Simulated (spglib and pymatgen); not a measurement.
Space group Fm-3m (No. 225); a = b = c = 10.6108 Å, α = β = γ = 90.00°

| atom | site | symmetry | x | y | z |
|---|---|---|---|---|---|
| Rb | 8c | -43m | 0.2500 | 0.2500 | 0.2500 |
| Na | 4b | m-3m | 0.5000 | 0.5000 | 0.5000 |
| Dy | 4a | m-3m | 0.0000 | 0.0000 | 0.0000 |
| Cl | 24e | 4m.m | 0.0000 | 0.0000 | 0.2463 |

Problem. Generate every atomic position in the conventional cell.

Solution. 40 atoms, in fractional coordinates:

| atom | x | y | z |
|---|---|---|---|
| Rb | 0.2500 | 0.2500 | 0.2500 |
| Rb | 0.2500 | 0.2500 | 0.7500 |
| Rb | 0.2500 | 0.7500 | 0.2500 |
| Rb | 0.2500 | 0.7500 | 0.7500 |
| Rb | 0.7500 | 0.2500 | 0.2500 |
| Rb | 0.7500 | 0.2500 | 0.7500 |
| Rb | 0.7500 | 0.7500 | 0.2500 |
| Rb | 0.7500 | 0.7500 | 0.7500 |
| Na | 0.0000 | 0.0000 | 0.5000 |
| Na | 0.0000 | 0.5000 | 0.0000 |
| Na | 0.5000 | 0.0000 | 0.0000 |
| Na | 0.5000 | 0.5000 | 0.5000 |
| Dy | 0.0000 | 0.0000 | 0.0000 |
| Dy | 0.0000 | 0.5000 | 0.5000 |
| Dy | 0.5000 | 0.0000 | 0.5000 |
| Dy | 0.5000 | 0.5000 | 0.0000 |
| Cl | 0.0000 | 0.0000 | 0.2463 |
| Cl | 0.0000 | 0.0000 | 0.7537 |
| Cl | 0.0000 | 0.2463 | 0.0000 |
| Cl | 0.0000 | 0.2537 | 0.5000 |
| Cl | 0.0000 | 0.5000 | 0.2537 |
| Cl | 0.0000 | 0.5000 | 0.7463 |
| Cl | 0.0000 | 0.7463 | 0.5000 |
| Cl | 0.0000 | 0.7537 | 0.0000 |
| Cl | 0.2463 | 0.0000 | 0.0000 |
| Cl | 0.2463 | 0.5000 | 0.5000 |
| Cl | 0.2537 | 0.0000 | 0.5000 |
| Cl | 0.2537 | 0.5000 | 0.0000 |
| Cl | 0.5000 | 0.0000 | 0.2537 |
| Cl | 0.5000 | 0.0000 | 0.7463 |
| Cl | 0.5000 | 0.2463 | 0.5000 |
| Cl | 0.5000 | 0.2537 | 0.0000 |
| Cl | 0.5000 | 0.5000 | 0.2463 |
| Cl | 0.5000 | 0.5000 | 0.7537 |
| Cl | 0.5000 | 0.7463 | 0.0000 |
| Cl | 0.5000 | 0.7537 | 0.5000 |
| Cl | 0.7463 | 0.0000 | 0.5000 |
| Cl | 0.7463 | 0.5000 | 0.0000 |
| Cl | 0.7537 | 0.0000 | 0.0000 |
| Cl | 0.7537 | 0.5000 | 0.5000 |

The structure is the DFT-relaxed one (GGA, GGA+U or r2SCAN) of Materials Project entry mp-1114023. Analysis: spglib and pymatgen, 0.01 Å.
